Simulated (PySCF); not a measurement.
Gas-phase reaction: 2 HBNH → B + BH2 + N2H2

Method: PySCF energies plus ideal-gas RRHO corrections (1 bar). † marks an energy on the PBE0/def2-TZVP geometry and frequencies; other levels use their own. CCSD(T) freezes the core. Open shells (unrestricted): B (multiplicity 2), BH2 (multiplicity 2); the rest are closed-shell singlets. Spin-orbit splitting is ignored; it lowers the true energy and changes the entropy of B. HBNH: computed as isolated molecules; such fragments, hydroxides, amides, oligomers or adducts are transient or little studied in the gas. CCSD(T) isn't extrapolated to the basis-set limit.

CCSD(T)/def2-SVP† gives ΔH°(298 K) = 976 kJ.

**Question.** What do ωB97M-V/def2-TZVP†, PBE/def2-SVP, ωB97X-V/def2-TZVP† give?

**Answer.** ωB97M-V/def2-TZVP†: 1011 kJ; PBE/def2-SVP: 1024 kJ; ωB97X-V/def2-TZVP†: 982 kJ. For scale, ΔH°(298 K) is 976 kJ at this level, 1011 kJ at ωB97M-V/def2-TZVP†, and runs from 818 to 1310 kJ over the 20 levels computed.
